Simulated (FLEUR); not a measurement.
**FLEUR run on AgI (Pm-3m, 2 atoms in the cell): self-consistent single point**

Level of theory: FLEUR with PBE, all-electron FLAPW (FLEUR), scalar-relativistic valence.

Input:

Input of the input generator:

```
AgI crystal
&input film=f /
3.6354190000 0.0000000000 0.0000000000
0.0000000000 3.6354190000 0.0000000000
0.0000000000 0.0000000000 3.6354190000
1.8897261246
1.0 1.0 1.0

2
47 0.0000000000 0.0000000000 0.0000000000
53 0.5000000000 0.5000000000 0.5000000000

&comp jspins=1 /
&kpt div1=9 div2=9 div3=9 /
&end /
```

```xml
<?xml version="1.0" encoding="UTF-8" standalone="no"?>
<fleurInput fleurInputVersion="0.39">
   <comment>
      AgI crystal                                                                                         
   </comment>
   <calculationSetup>
      <cutoffs Kmax="3.8" Gmax="11.4" GmaxXC="11.4" numbands="0"/>
      <scfLoop itmax="100" minDistance="0.00001" maxIterBroyd="99" imix="Anderson" alpha="0.05" precondParam="0.0" spinf="2.0"/>
      <coreElectrons ctail="T" frcor="F" kcrel="0" coretail_lmax="0"/>
      <xcFunctional name="pbe" relativisticCorrections="F"/>
      <magnetism jspins="1"/>
      <soc l_soc="F" theta="0.0" phi="0.0" spav="F"/>
      <expertModes spex="0" secvar="F"/>
      <geometryOptimization l_f="T" forcealpha="1.0" forcemix="BFGS" epsdisp="0.00001" epsforce="0.00001"/>
      <ldaU l_linMix="F" mixParam="0.05" spinf="1.0"/>
   </calculationSetup>
   <cell>
      <bzIntegration valenceElectrons="34.0" mode="hist" fermiSmearingEnergy="0.00183747">
         <kPointListSelection listName="default-1"/>
         <!-- k-points included here -->
         <xi:include xmlns:xi="http://www.w3.org/2001/XInclude" href="kpts.xml"> </xi:include>
      </bzIntegration>
      <!-- symmetry operations included here -->
      <xi:include xmlns:xi="http://www.w3.org/2001/XInclude" href="sym.xml"> </xi:include>
      <bulkLattice scale="1.0">
         <bravaisMatrix>
            <row-1>    6.8699462581672073     0.0000000000000000     0.0000000000000000</row-1>
            <row-2>    0.0000000000000000     6.8699462581672073     0.0000000000000000</row-2>
            <row-3>    0.0000000000000000     0.0000000000000000     6.8699462581672073</row-3>
         </bravaisMatrix>
      </bulkLattice>
   </cell>
   <atomSpecies>
      <species name="Silver (Ag)" element="Ag" atomicNumber="47">
         <mtSphere radius="2.68" gridPoints="925" logIncrement="0.014"/>
         <atomicCutoffs lmax="10" lnonsphr="8"/>
         <electronConfig flipSpins="F">
            <coreConfig>(1s1/2) (2s1/2) (2p1/2) (2p3/2) (3s1/2) (3p1/2) (3p3/2) (4s1/2) (3d3/2) (3d5/2)</coreConfig>
            <valenceConfig>(4p1/2) (4p3/2) (5s1/2) (4d3/2) (4d5/2)</valenceConfig>
            <stateOccupation state="(5s1/2)" spinUp="0.5" spinDown="0.5"/>
         </electronConfig>
         <energyParameters s="5" p="5" d="4" f="4"/>
         <lo type="SCLO" l="1" n="4" eDeriv="0"/>
         <lo type="HELO" l="2" n="5" eDeriv="0"/>
      </species>
      <species name="Iodine (I)" element="I" atomicNumber="53">
         <mtSphere radius="2.68" gridPoints="925" logIncrement="0.014"/>
         <atomicCutoffs lmax="10" lnonsphr="8"/>
         <electronConfig flipSpins="F">
            <coreConfig>(1s1/2) (2s1/2) (2p1/2) (2p3/2) (3s1/2) (3p1/2) (3p3/2) (4s1/2) (3d3/2) (3d5/2) (4p1/2) (4p3/2)</coreConfig>
            <valenceConfig>(5s1/2) (4d3/2) (4d5/2) (5p1/2) (5p3/2)</valenceConfig>
            <stateOccupation state="(5p1/2)" spinUp="0.8333333333333" spinDown="0.8333333333333"/>
            <stateOccupation state="(5p3/2)" spinUp="1.6666666666667" spinDown="1.6666666666667"/>
         </electronConfig>
         <energyParameters s="5" p="5" d="5" f="4"/>
         <lo type="SCLO" l="2" n="4" eDeriv="0"/>
      </species>
   </atomSpecies>
   <atomGroups>
      <atomGroup species="Silver (Ag)">
         <relPos label="                   1">.0000000000 .0000000000 .0000000000</relPos>
         <force calculate="T" relaxXYZ="TTT"/>
      </atomGroup>
      <atomGroup species="Iodine (I)">
         <relPos label="                   2">1.000/2.000 1.000/2.000 1.000/2.000</relPos>
         <force calculate="T" relaxXYZ="TTT"/>
      </atomGroup>
   </atomGroups>
   <output dos="F" band="F" slice="F">
      <checks vchk="F" cdinf="F"/>
      <bandDOS minEnergy="-.5*Htr" maxEnergy="0.5*Htr" sigma="0.015" storeEVData="T"/>
      <vacuumDOS vacdos="F" integ="F" star="F" nstars="0" locx1="0.0" locy1="0.0" locx2="0.0" locy2="0.0" nstm="0" tworkf="0.0"/>
      <unfoldingBand unfoldBand="F" supercellX="1" supercellY="1" supercellZ="1"/>
      <plotting iplot="0" polar="F">
         <plot TwoD="T" vec1="  1.0  0.0  0.0" vec2="  0.0  1.0  0.0" vec3="  0.0  0.0  1.0" zero="  0.0  0.0  0.0" file="plot"/>
      </plotting>
      <chargeDensitySlicing numkpt="0" minEigenval="0.0" maxEigenval="0.0" nnne="0" pallst="F"/>
      <specialOutput eonly="F"/>
      <magneticCircularDichroism mcd="F" energyLo="-10.0" energyUp="0.0"/>
   </output>
  <!-- We include the file relax.xml here to enable relaxations (see documentation) -->
  <xi:include xmlns:xi="http://www.w3.org/2001/XInclude" href="relax.xml"> <xi:fallback/> </xi:include>
</fleurInput>
```

Output (repeated stretches shortened):

```
      Welcome to FLEUR        (www.flapw.de)
      MaX-Release 8.1          (www.max-centre.eu)

 ========== k-point set info ==========
 Selected k-point list: default-1
 k-point list type: mesh
 9 x 9 x 9
 Number of k points: 35

 ------------Calculation Setup---------------------------
           1           5           7          35
 Number of basis functions:          328
 Iteration:     1   Distance:       4.70435272 me/bohr^3
 Iteration:     2   Distance:       4.09174851 me/bohr^3
 Iteration:     3   Distance:       2.42036542 me/bohr^3
 Iteration:     4   Distance:       1.19133077 me/bohr^3
 Iteration:     5   Distance:       0.60332212 me/bohr^3
 Iteration:     6   Distance:       0.57131267 me/bohr^3
   [... 4 lines left out ...]
 Iteration:    11   Distance:       0.00481757 me/bohr^3
 Iteration:    12   Distance:       0.00050562 me/bohr^3
 Iteration:    13   Distance:       0.00005097 me/bohr^3
 Iteration:    14   Distance:       0.00009105 me/bohr^3
 Iteration:    15   Distance:       0.00000941 me/bohr^3

 Run finished successfully
 Stop message:
   Structural relaxation: Done

[file out, last iteration]
             iter=     16
          p o t e n t i a l   g e n e r a t o r
[...]
          integral of pseudo charge density inside the slab=        0.000000   0.000000
     coulomb potential in the interstitial region:
          density-coulomb potential integrals
          total density-coulomb potenti   -20189.4875336381
          density-effective potential integrals for spin  1
          total density-effective poten   -2.0621773148E+04
          charge density-energy density integrals
          total charge density-energy d   -3.3124304720E+02
 Updated energy parameters for spin:           1
  Atom    1 5s branch from -3.07 to  1.20 htr. ; e_l =  0.2315
  Atom    1 5p branch from -1.73 to  1.79 htr. ; e_l =  0.3888
  Atom    1 4d branch from-12.75 to  0.24 htr. ; e_l =  0.1482
  Atom    1 4f branch from -9.99 to  2.12 htr. ; e_l =  0.7013
  Atom    1 4p branch from-20.05 to -1.73 htr. ; e_l(l -1.7407
  Atom    1-5d branch from  2.25 to  2.25 htr. ; e_l(l  2.2486
  Atom    2 5s branch from -6.16 to  0.18 htr. ; e_l = -0.1973
  Atom    2 5p branch from -4.21 to  0.81 htr. ; e_l =  0.1524
  Atom    2 5d branch from -1.36 to  1.89 htr. ; e_l =  0.4334
  Atom    2 4f branch from -9.99 to  1.44 htr. ; e_l =  0.5974
  Atom    2 4d branch from-21.76 to -1.36 htr. ; e_l(l -1.3679
[...]
 fermi energy and band-weighting factors:
at   0.44444   0.44444   0.44444   k-weight:    0.010974
   27 eigenvalues :
   -1.735631   -1.735631   -1.735630   -1.371582   -1.371582   -1.371581   -1.371443   -1.371443
   -0.157301    0.074515    0.074515    0.078994    0.155513    0.155513    0.216396    0.228923
    0.228923    0.342169    0.360446    0.360446    0.428689    0.862388    0.862388    0.886664
    0.987675    0.987675    0.998355
   [... 2 blocks of this kind left out ...]

[...]
FERMIE:
          first approx. to ef    (T=0)  :   0.281051 htr   (energy of the highest occ. eigenvalue)
          number of occ. states  (T=0)  :        595
          first approx. to seigv (T=0)  : -22.096467 htr
          sum of weights of occ. states :  17.000000
          sum of semicore charge        :   0.000000 e
FERHIS:  Fermi-Energy by histogram:
          bandgap                     :   0.004332 htr
          charge neutrality (T=0)     :   0.000000    (zero if the highest occ. eigenvalue is "entirely" occupied)
     EF_NEWTON:  Adjust Fermi-Energy by Newton-Method.
               Number of iterations needed  :   4
               The error in the weight is   : -0.13007E-10
               The error in ef is           :  0.24957E-11 htr
     -->  new fermi energy            :   0.284364 htr
          valence charge              :  34.000000 e
          actual charge blw ef-8kt    :  33.637860 e
          actual charge blw ef+8kt    :  34.000000 e
          number of occ. states       :       598
          sum of the valence weights  :   17.000000
          entropy         :   0.069478 *kb htr/K =   0.00000 htr/K
          sum of val. single particle energies:       -22.0963841765 htr
 Direct bandgap for spin            1 :    1.6856575200597246E-002  Htr
 at k-point            5  with k-vector   0.44444444444444442       0.44444444444444442        0.0000000000000000
          valence density: spin= 1
[...]
     l-like charge
     atom     s        p        d        f        total
 -->  1    0.25974  6.20002  9.43277  0.02133   15.91802
 -->  2    1.71846  3.43555 10.05688  0.01455   15.22886
          total charge for spin  1=   34.000000
          interst. charge =       2.853122
          mt charge=             15.918016   15.228862
          total charge  =   34.000000
          z= 47.     r(1)=  0.645805E-05     dx= 0.014000     m.t.index= 925
               n    l     j    energy       weight
               1.   0.   0.5 -929.9307      2.0000
               2.   0.   0.5 -136.5340      2.0000
               2.   1.   0.5 -126.8479      2.0000
   [... 7 lines left out ...]
          atom type    1  (spin 1)
          kinetic energy=  0.540142661803E+04     sum of the eigenvalues= -0.317179395831E+04
          0.00029157  electrons lost from core.
          z= 53.     r(1)=  0.645805E-05     dx= 0.014000     m.t.index= 925
               n    l     j    energy       weight
               1.   0.   0.5-1210.8160      2.0000
               2.   0.   0.5 -186.6080      2.0000
               2.   1.   0.5 -175.0480      2.0000
   [... 9 lines left out ...]
          atom type    2  (spin 1)
          kinetic energy=  0.735545655422E+04     sum of the eigenvalues= -0.431783963437E+04
          0.00012542  electrons lost from core.
          total charge for spin  1=  100.000000
          interst. charge =       2.853537
          mt charge=             45.917725   51.228738
          total charge  =  100.000000
          zc=   100.000000     qfix=    1.000000
     t o t a l  e n e r g y
          sum of eigenvalues =             -7511.7299768526
          density-coulomb potential int   -20189.4875336381
          density-effective potential i   -20621.7731484826
          charge density-ex.-corr.energ     -331.2430471995
          el.-nucl. inter. diff. m.t.       6439.8050989840
          Madelung term for atom type:       -17.1153202105
          el.-nucl. inter. diff. m.t.       8638.1567225157
          Madelung term for atom type:       -25.3379392684
 ---->    total energy=                   -12436.3587233670 htr
 ---->    (input%tkb*entropy) TS=              0.0001276646 htr
 ---->    free energy=                    -12436.3588510316 htr
      extrapolation for T->0
 ---->    total electron energy=          -12436.3587871993 htr
 ***** TOTAL FORCES ON ATOMS *****
 TOTAL FORCE FOR ATOM TYPE=  1  X=  0.000   Y=  0.000   Z=  0.000
                       FX_TOT= 0.000000 FY_TOT= 0.000000 FZ_TOT= 0.000000
 TOTAL FORCE FOR ATOM TYPE=  2  X=  3.435   Y=  3.435   Z=  3.435
                       FX_TOT= 0.000000 FY_TOT= 0.000000 FZ_TOT= 0.000000
 Structural relaxation: Done
```

The run converged in 15 iterations. FLEUR gives forces in its relaxation mode, with a further iteration, so its stop message speaks of a relaxation.

The starting cell was generated: these elements placed on a structure prototype, without a prior relaxation; it need not be a known phase or ordering of this composition. Spin-orbit coupling is off. Values depend on the basis (sphere radii, cutoffs, local orbitals), which need not be converged.

Cost on one core of a shared machine: roughly 60 s.
